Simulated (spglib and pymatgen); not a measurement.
Film: PrZn, Pm-3m (No. 221), a = b = c = 3.7029 Å, α = β = γ = 90.00°.

Substrate: GaAs, F-43m (No. 216), a = b = c = 5.7502 Å, α = β = γ = 90.00°; face (001).

Task: Find a small coincidence cell for low-index faces of PrZn on GaAs (001), and its misfit.

Result: This is not unique; one that fits is lattice matching after Zur and McGill, cells up to 250 Å², about 3 % in length and 1 % in angle, strain as put on the film; geometry alone, chemistry at the interface ignored.

```csv
film face,film meshes,substrate meshes,area (Å²),side 1 (Å),side 2 (Å),angle (°),strain 1 (%),strain 2 (%)
(001),5,4,66.1,8.13,8.13,90.0,-1.8,-1.8
(110),none,–,–,–,–,–,–,–
(111),none,–,–,–,–,–,–,–
(211),5,10,165.3,8.13,20.33,90.0,-1.8,+0.2
```

GaAs: Structure: Materials Project mp-2534, relaxed with DFT.

Coordinates from mp-460 of the Materials Project (computed, not measured). By spglib and pymatgen, symprec 0.01 Å.
